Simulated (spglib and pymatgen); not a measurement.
Ba₃ErIrRuO₉: hexagonal, a = 5.9476 Å, b = 5.9476 Å, c = 14.6117 Å, α = 90.00°, β = 90.00°, γ = 120.00°.

Problem. Compute d for (233) and (-1 0 2) and their interplanar angle.

Solution. d(233) = 1.148 Å, d(-1 0 2) = 4.210 Å, angle between normals 120.1°; both lie in the zone [6 -7 3].

Problem. Give the spacings of the planes (3 0 -1) and (223) and the angle between them.

Solution. d(3 0 -1) = 1.705 Å, d(223) = 1.422 Å, angle between normals 37.9°; both lie in the zone [2 -11 6].

Problem. Compute d for (3 -1 2) and (-1 1 1) and their interplanar angle.

Solution. d(3 -1 2) = 1.881 Å, d(-1 1 1) = 4.858 Å, angle between normals 127.1°; both lie in the zone [-3 -5 2].

The structure is the DFT-relaxed one (GGA, GGA+U or r2SCAN) of Materials Project entry mp-1228390. By spglib and pymatgen, symprec 0.01 Å.
